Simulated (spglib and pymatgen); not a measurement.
Space group P4/mnc (No. 128); a = b = 10.938 Å, c = 5.488 Å, α = β = γ = 90.00°

| atom | site | symmetry | x | y | z |
|---|---|---|---|---|---|
| Ho | 8h | m.. | 0.2374 | 0.0784 | 0.0000 |
| Si | 8g | ..2 | 0.1719 | 0.3281 | 0.2500 |
| Si | 4e | 4.. | 0.0000 | 0.0000 | 0.2455 |
| Si | 8h | m.. | 0.4728 | 0.1860 | 0.0000 |
| Re | 8h | m.. | 0.3523 | 0.3756 | 0.0000 |
| Re | 4d | 2.22 | 0.0000 | 0.5000 | 0.2500 |

### Question
Generate every atomic position in the conventional cell.

### Answer
40 atoms, in fractional coordinates:

| atom | x | y | z |
|---|---|---|---|
| Ho | 0.0784 | 0.7626 | 0.0000 |
| Ho | 0.2374 | 0.0784 | 0.0000 |
| Ho | 0.2626 | 0.5784 | 0.5000 |
| Ho | 0.4216 | 0.2626 | 0.5000 |
| Ho | 0.5784 | 0.7374 | 0.5000 |
| Ho | 0.7374 | 0.4216 | 0.5000 |
| Ho | 0.7626 | 0.9216 | 0.0000 |
| Ho | 0.9216 | 0.2374 | 0.0000 |
| Si | 0.1719 | 0.3281 | 0.2500 |
| Si | 0.1719 | 0.3281 | 0.7500 |
| Si | 0.3281 | 0.8281 | 0.2500 |
| Si | 0.3281 | 0.8281 | 0.7500 |
| Si | 0.6719 | 0.1719 | 0.2500 |
| Si | 0.6719 | 0.1719 | 0.7500 |
| Si | 0.8281 | 0.6719 | 0.2500 |
| Si | 0.8281 | 0.6719 | 0.7500 |
| Si | 0.0000 | 0.0000 | 0.2455 |
| Si | 0.0000 | 0.0000 | 0.7545 |
| Si | 0.5000 | 0.5000 | 0.2545 |
| Si | 0.5000 | 0.5000 | 0.7455 |
| Si | 0.0272 | 0.6860 | 0.5000 |
| Si | 0.1860 | 0.5272 | 0.0000 |
| Si | 0.3140 | 0.0272 | 0.5000 |
| Si | 0.4728 | 0.1860 | 0.0000 |
| Si | 0.5272 | 0.8140 | 0.0000 |
| Si | 0.6860 | 0.9728 | 0.5000 |
| Si | 0.8140 | 0.4728 | 0.0000 |
| Si | 0.9728 | 0.3140 | 0.5000 |
| Re | 0.1244 | 0.1477 | 0.5000 |
| Re | 0.1477 | 0.8756 | 0.5000 |
| Re | 0.3523 | 0.3756 | 0.0000 |
| Re | 0.3756 | 0.6477 | 0.0000 |
| Re | 0.6244 | 0.3523 | 0.0000 |
| Re | 0.6477 | 0.6244 | 0.0000 |
| Re | 0.8523 | 0.1244 | 0.5000 |
| Re | 0.8756 | 0.8523 | 0.5000 |
| Re | 0.0000 | 0.5000 | 0.2500 |
| Re | 0.0000 | 0.5000 | 0.7500 |
| Re | 0.5000 | 0.0000 | 0.2500 |
| Re | 0.5000 | 0.0000 | 0.7500 |

The structure is the DFT-relaxed one (GGA, GGA+U or r2SCAN) of Materials Project entry mp-1204182. (spglib and pymatgen; tolerance 0.01 Å.)
